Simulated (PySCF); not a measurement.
Gas-phase reaction: Si₃O₃ + 6 F → 3 SiOF₂

Energies from PySCF (xtb for GFN2), thermal terms from the rigid-rotor harmonic-oscillator model, ideal gas at 1 bar. † marks an energy on the PBE0/def2-TZVP geometry and frequencies; other levels use their own. MP2 freezes the core. 6-31G* has spherical d functions here. Open shells (unrestricted): F (multiplicity 2, electronic degeneracy 6); the rest are closed-shell singlets. GFN2 has no spin-polarisation term. Spin-orbit splitting is ignored; it lowers the true energy and changes the entropy of F. B3LYP is the form with VWN-RPA correlation. Si₃O₃, SiOF₂: computed as isolated molecules; such fragments, hydroxides, amides, oligomers or adducts are transient or little studied in the gas. MP2 isn't extrapolated to the basis-set limit; its ΔH°(298 K) is -2310.8 kJ in def2-SVP and -2557.3 kJ in def2-TZVPP. The harmonic model lacks anharmonicity and excited electronic states, which grow with temperature; levels with a mode under 35 cm⁻¹ are left out. Soft modes under 120 cm⁻¹ make the harmonic entropy rough for Si₃O₃.

| level | ΔE electronic, kJ | ΔH°(298 K), kJ | ΔS°(298 K), J/K | ΔG°(1600 K), kJ |
|---|---|---|---|---|
| B3LYP/def2-TZVP† | -2369 | -2347 | -462 | -1565 |
| GFN2-xTB | -2553 | -2530 | -451 | -1765 |
| HF/6-31G* | -1516 | -1491 | -461 | -708 |
| MP2/def2-TZVPP† | -2579 | -2557 | -462 | -1775 |
| PBE/def2-SVP | -2410 | -2390 | -458 | -1615 |
| PBE0/def2-QZVP† | -2360 | -2339 | -462 | -1556 |
| PBE0/def2-SVP† | -2212 | -2190 | -462 | -1408 |
| PBE0/def2-TZVP | -2345 | -2323 | -462 | -1541 |
ΔH° is lowest at MP2/def2-TZVPP† and highest at HF/6-31G*. No reference value is set beside these.
